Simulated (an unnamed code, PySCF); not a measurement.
Reaction (SMILES): CC(O)C [propan-2-ol] → C[CH]O + [CH3] (CH3) (the C-C bond breaks)

Quantity: bond dissociation energy (electronic), in kcal/mol. Conventions: 6-31G* and kin with 6d, 5d where marked; dispersion terms only where a functional's name holds one; open shells spin-unrestricted; frozen cores in correlated levels; non-relativistic; no spin-orbit coupling. CBS(X,Y): correlation extrapolated as X^-3; Hartree-Fock from the larger set. The bracket is a focal-point correction in the basis named. Ab initio and DFT rows: single points at B3LYP-D3(BJ) geometries (unnamed code).

Coupled cluster (unnamed code) is a level with limits of its own, used here on species with T1 under 0.025 (0.045 for open shells) and stable references: RI-MP2/CBS(cc-pVTZ,cc-pVQZ)+[CCSD(T)-MP2]/cc-pVTZ.

Value to compare with, RI-MP2/CBS(cc-pVTZ,cc-pVQZ)+[CCSD(T)-MP2]/cc-pVTZ (unnamed code): 93.4 kcal/mol.

```json
[
 {"level": "HF/6-31G*", "program": "unnamed code", "bond dissociation energy (electronic) (kcal/mol)": "65.7", "difference": "-27.7"},
 {"level": "PBE/STO-3G", "program": "unnamed code", "bond dissociation energy (electronic) (kcal/mol)": "107.4", "difference": "14.0"},
 {"level": "B3LYP/6-31G*", "program": "unnamed code", "bond dissociation energy (electronic) (kcal/mol)": "87.6", "difference": "-5.8"},
 {"level": "MP2/STO-3G", "program": "unnamed code", "bond dissociation energy (electronic) (kcal/mol)": "101.9", "difference": "8.5"},
 {"level": "MP2/6-31G*", "program": "unnamed code", "bond dissociation energy (electronic) (kcal/mol)": "95.2", "difference": "1.8"},
 {"level": "B3PW91/6-31G* (5d)", "program": "PySCF", "bond dissociation energy (electronic) (kcal/mol)": "88.5", "difference": "-4.9"},
 {"level": "PBE/def2-TZVPD", "program": "unnamed code", "bond dissociation energy (electronic) (kcal/mol)": "87.3", "difference": "-6.1"}
]
```

Among the 6 habitual levels, HF/6-31G* lies farthest from RI-MP2/CBS(cc-pVTZ,cc-pVQZ)+[CCSD(T)-MP2]/cc-pVTZ (unnamed code) (-27.7 kcal/mol) and MP2/6-31G* nearest (1.8); 3 of 6 lie above it, and their mean absolute difference is 10.4 kcal/mol, the median 7.2. One case shows no general order.

The levels are drawn from those run, B3LYP/6-31G* more often than the rest, none by its result; runs whose electronic state is in doubt are left out.
